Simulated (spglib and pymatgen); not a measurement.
CrB2: one structure

This cell was written in a non-standard basis with a shifted origin.

```xyz
3
Lattice="2.0006 -1.6681 -1.4044 -0.4741 -4.0771 1.0496 -0.1050 -3.7986 -1.8733" Properties=species:S:1:pos:R:3 pbc="T T T"
B      0.6944    -5.3480    -0.4255
B      0.2736    -4.6062    -1.9060
Cr     0.5365    -3.0778    -0.2291
```

**Question.** Determine the space group and list the independent atoms.

**Answer.** Hexagonal, point group 6/mmm, Pearson symbol hP3; the primitive cell holds 3 atoms. Sites, in one of the equivalent choices of origin:

Space group P6/mmm (No. 191); a = 2.9593 Å, b = 2.9593 Å, c = 3.0319 Å, α = 90.00°, β = 90.00°, γ = 120.00°

```csv
atom,site,symmetry,x,y,z
Cr,1a,6/mmm,0.0000,0.0000,0.0000
B,2d,-6m2,0.3333,0.6667,0.5000
```

Structure: Materials Project mp-374, relaxed with DFT. Worked out with spglib and pymatgen to 0.01 Å.
